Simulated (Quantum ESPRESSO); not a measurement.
A self-consistent single point of a (001) slab of CaTa3 (cut from a parent of space group no. 139; 8 atoms in the cell) with Quantum ESPRESSO

Level of theory: PBEsol, PseudoDojo standard norm-conserving (PBESOL) pseudopotentials (plane waves; Quantum ESPRESSO 7.5).

Input:

```fortran
&control
 calculation = 'scf',
 prefix = 'cata3',
 outdir = './work',
 pseudo_dir = './',
 tprnfor = .true.,
 tstress = .true.,
/
&system
 ibrav = 6,
 celldm(1) = 8.472239370,
 celldm(3) = 4.34716178828,
 nat = 8,
 ntyp = 2,
 ecutwfc = 70,
 occupations = 'smearing',
 smearing = 'fermi-dirac',
 degauss = 0.0036749,
/
&electrons
 conv_thr = 1.0d-10,
 mixing_beta = 0.4,
/
ATOMIC_SPECIES
Ca    40.0780  Ca.upf
Ta   180.9479  Ta.upf
ATOMIC_POSITIONS crystal
Ca    0.000000000    0.000000000    0.692145000
Ca    0.500000000    0.500000000    0.435953000
Ta    0.500000000    0.500000000    0.692145000
Ta    0.000000000    0.500000000    0.307855000
Ta    0.500000000    0.000000000    0.307855000
Ta    0.000000000    0.000000000    0.435953000
Ta    0.500000000    0.000000000    0.564052000
Ta    0.000000000    0.500000000    0.564052000
K_POINTS automatic
5 5 1  0 0 0
```

Log, with long lists cut:

```
     G-vector sticks info
     --------------------
     sticks:   dense  smooth     PW     G-vecs:    dense   smooth      PW
     Sum        1605    1605    437               209209   209209   30283

     bravais-lattice index     =            6
     lattice parameter (alat)  =       8.4722  a.u.
     unit-cell volume          =    2643.6287 (a.u.)^3
     number of atoms/cell      =            8
     number of atomic types    =            2
     number of electrons       =        98.00
     number of Kohn-Sham states=           59
     kinetic-energy cutoff     =      70.0000  Ry
     charge density cutoff     =     280.0000  Ry
     scf convergence threshold =      1.0E-10
     mixing beta               =       0.4000
     number of iterations used =            8  plain     mixing
     Exchange-correlation= PBESOL
                           (   1   4  10   8   0   0   0)

     crystal axes: (cart. coord. in units of alat)
               a(1) = (   1.000000   0.000000   0.000000 )
               a(2) = (   0.000000   1.000000   0.000000 )
               a(3) = (   0.000000   0.000000   4.347162 )

     reciprocal axes: (cart. coord. in units 2 pi/alat)
               b(1) = (  1.000000  0.000000  0.000000 )
               b(2) = (  0.000000  1.000000  0.000000 )
               b(3) = (  0.000000  0.000000  0.230035 )

     ./Ca.upf
     Pseudo is Norm-conserving + core correction, Zval = 10.0
     Using radial grid of 1746 points,  6 beta functions with:

     ./Ta.upf
     Pseudo is Norm-conserving + core correction, Zval = 13.0
     Using radial grid of 1432 points,  8 beta functions with:

     atomic species   valence    mass     pseudopotential
     Ca               10.00    40.07800     Ca( 1.00)
     Ta               13.00   180.94790     Ta( 1.00)

      8 Sym. Ops. (no inversion) found

   Cartesian axes

     site n.     atom                  positions (alat units)
         1        Ca     tau(   1) = (   0.0000000   0.0000000   3.0088663  )
         2        Ca     tau(   2) = (   0.5000000   0.5000000   1.8951582  )
         3        Ta     tau(   3) = (   0.5000000   0.5000000   3.0088663  )
         4        Ta     tau(   4) = (   0.0000000   0.5000000   1.3382955  )
         5        Ta     tau(   5) = (   0.5000000   0.0000000   1.3382955  )
         6        Ta     tau(   6) = (   0.0000000   0.0000000   1.8951582  )
         7        Ta     tau(   7) = (   0.5000000   0.0000000   2.4520253  )
         8        Ta     tau(   8) = (   0.0000000   0.5000000   2.4520253  )

     number of k points=     6  Fermi-Dirac smearing, width (Ry)=  0.0037
                       cart. coord. in units 2pi/alat
        k(    1) = (   0.0000000   0.0000000   0.0000000), wk =   0.0800000
        k(    2) = (   0.0000000   0.2000000   0.0000000), wk =   0.3200000
        k(    3) = (   0.0000000   0.4000000   0.0000000), wk =   0.3200000
        k(    4) = (   0.2000000   0.2000000   0.0000000), wk =   0.3200000
        k(    5) = (   0.2000000   0.4000000   0.0000000), wk =   0.6400000
        k(    6) = (   0.4000000   0.4000000   0.0000000), wk =   0.3200000

     Dense  grid:   209209 G-vectors     FFT dimensions: (  45,  45, 200)

     Initial potential from superposition of free atoms

     starting charge      97.9856, renormalised to      98.0000

     negative rho (up, down):  1.983E-05 0.000E+00

     Self-consistent Calculation

     iteration #  1     ecut=    70.00 Ry     beta= 0.40
     Davidson diagonalization with overlap
     ethr =  1.00E-02,  avg # of iterations =  3.8

     total energy              =    -931.94033578 Ry
     estimated scf accuracy    <       4.40987043 Ry

     iteration #  2     ecut=    70.00 Ry     beta= 0.40
     Davidson diagonalization with overlap
     ethr =  4.50E-03,  avg # of iterations =  8.3

     total energy              =    -928.31571875 Ry
     estimated scf accuracy    <     206.92627163 Ry

     iteration #  3     ecut=    70.00 Ry     beta= 0.40
     Davidson diagonalization with overlap
     ethr =  4.50E-03,  avg # of iterations =  9.5

     total energy              =    -931.26013702 Ry
     estimated scf accuracy    <     216.66624594 Ry

   [... 25 blocks of this kind left out ...]

     iteration # 29     ecut=    70.00 Ry     beta= 0.40
     Davidson diagonalization with overlap
     ethr =  2.60E-13,  avg # of iterations =  4.0

     total energy              =    -934.44135326 Ry
     estimated scf accuracy    <          1.7E-10 Ry

     iteration # 30     ecut=    70.00 Ry     beta= 0.40
     Davidson diagonalization with overlap
     ethr =  1.70E-13,  avg # of iterations =  2.0

     End of self-consistent calculation

          k = 0.0000 0.0000 0.0000 ( 26147 PWs)   bands (ev):

   -64.4103 -64.3747 -64.3263 -64.3022 -64.2242 -64.1999 -36.1253 -35.3917
   -30.8163 -30.8163 -30.8003 -30.7872 -30.7498 -30.7498 -30.7254 -30.7231
   -30.7231 -30.6665 -30.6665 -30.6447 -30.5290 -30.5188 -30.4814 -30.4814
   -30.4287 -30.4287 -17.2950 -17.2383 -17.2383 -16.5638 -16.5638 -16.5426
    -1.9057  -0.9919   0.4582   1.1936   1.6671   2.0115   2.1403   2.4598
     2.6144   2.6144   2.6899   2.7279   3.3523   3.3523   3.9501   3.9683
     4.1511   4.3709   4.5084   4.5084   4.8834   5.1690   5.5857   5.5904
     5.8088   5.8088   6.0893

          k = 0.0000 0.2000 0.0000 ( 26149 PWs)   bands (ev):

   -64.4102 -64.3746 -64.3240 -64.3045 -64.2219 -64.2022 -36.1254 -35.3919
   -30.8221 -30.8131 -30.7925 -30.7833 -30.7487 -30.7471 -30.7276 -30.7064
   -30.7018 -30.6583 -30.6468 -30.6320 -30.5324 -30.5212 -30.5054 -30.5032
   -30.4526 -30.4522 -17.2945 -17.2496 -17.2410 -16.5762 -16.5666 -16.5418
    -1.5085  -0.6092   0.7861   1.5504   1.8191   2.1730   2.3396   2.6360
     2.6792   2.7658   2.8256   2.9890   3.2761   3.4583   3.9997   4.0506
     4.0706   4.1783   4.4118   4.5770   4.6482   4.7971   5.2068   5.5815
     5.5877   5.8753   5.9704

   [... 4 blocks of this kind left out ...]

     the Fermi energy is     4.0924 ev

!    total energy              =    -934.44135326 Ry
     estimated scf accuracy    <          1.9E-11 Ry
     smearing contrib. (-TS)   =      -0.01242309 Ry
     internal energy E=F+TS    =    -934.42893017 Ry

     The total energy is F=E-TS. E is the sum of the following terms:
     one-electron contribution =   -2814.35329418 Ry
     hartree contribution      =    1402.24881971 Ry
     xc contribution           =    -203.29522347 Ry
     ewald contribution        =     680.97076776 Ry

     convergence has been achieved in  30 iterations

     Forces acting on atoms (cartesian axes, Ry/au):

     atom    1 type  1   force =     0.00000000    0.00000000    0.00685565
     atom    2 type  1   force =     0.00000000    0.00000000   -0.01587245
     atom    3 type  2   force =     0.00000000    0.00000000   -0.17009549
     atom    4 type  2   force =     0.00000000    0.00000000    0.06977746
     atom    5 type  2   force =     0.00000000    0.00000000    0.06977746
     atom    6 type  2   force =     0.00000000    0.00000000   -0.02648963
     atom    7 type  2   force =     0.00000000    0.00000000    0.03302350
     atom    8 type  2   force =     0.00000000    0.00000000    0.03302350

     Total force =     0.204578     Total SCF correction =     0.000017

          total   stress  (Ry/bohr**3)                   (kbar)     P=     -106.58
  -0.00072952   0.00000000   0.00000000         -107.32        0.00        0.00
   0.00000000  -0.00072952   0.00000000            0.00     -107.32        0.00
   0.00000000   0.00000000  -0.00071454            0.00        0.00     -105.11

   JOB DONE.
```

The run converged in 30 iterations.

The starting cell was generated: these elements placed on a structure prototype, without a prior relaxation; it need not be a known phase or ordering of this composition. The slab is cut from that crystal, and its faces are unrelaxed. Spin polarisation is off. The two faces of this cut differ, and no dipole correction was used. Forces in this geometry exceed 1 eV/Å.

Cost on one core of a shared machine: roughly 20 min.
